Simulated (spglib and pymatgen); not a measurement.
An unreduced description of a crystal follows.

```yaml
crystal:
  lattice:
    - [5.56254, 0.00000, 6.03281]
    - [-2.78127, 4.12075, 6.03281]
    - [0.00000, 0.00000, 6.03281]
  atoms:
    - { symbol: Cr, position: [0.00273, 0.29791, 0.39690] }
    - { symbol: Cr, position: [0.00273, 0.29791, 0.89690] }
    - { symbol: O, position: [0.25657, 0.33887, 0.35210] }
    - { symbol: O, position: [0.23812, 0.76869, 0.21971] }
    - { symbol: O, position: [0.76734, 0.82713, 0.13205] }
    - { symbol: O, position: [0.23812, 0.76869, 0.66175] }
    - { symbol: O, position: [0.21561, 0.25695, 0.97498] }
    - { symbol: O, position: [0.76734, 0.82713, 0.57409] }
    - { symbol: O, position: [0.74889, 0.25695, 0.44170] }
    - { symbol: O, position: [0.78985, 0.33887, 0.81882] }
    - { symbol: V, position: [0.64604, 0.58453, 0.71697] }
    - { symbol: V, position: [0.35942, 0.01129, 0.07683] }
```

Problem. Reduce this cell to its standard setting and name the space group.

Solution. Orthorhombic, point group mmm, Pearson symbol oS24; the primitive cell holds 12 atoms. Sites, in one of the equivalent choices of origin:

Space group Cmcm (No. 63); a = 5.5625 Å, b = 8.2415 Å, c = 6.0328 Å, α = β = γ = 90.00°

```csv
atom,site,symmetry,x,y,z
V,4c,m2m,0.0000,0.6433,0.2500
Cr,4a,2/m..,0.0000,0.0000,0.0000
O,8g,..m,0.2334,0.0205,0.2500
O,8f,m..,0.0000,0.2354,0.5290
```

Coordinates from mp-19418 of the Materials Project (computed, not measured). By spglib and pymatgen, symprec 0.01 Å.
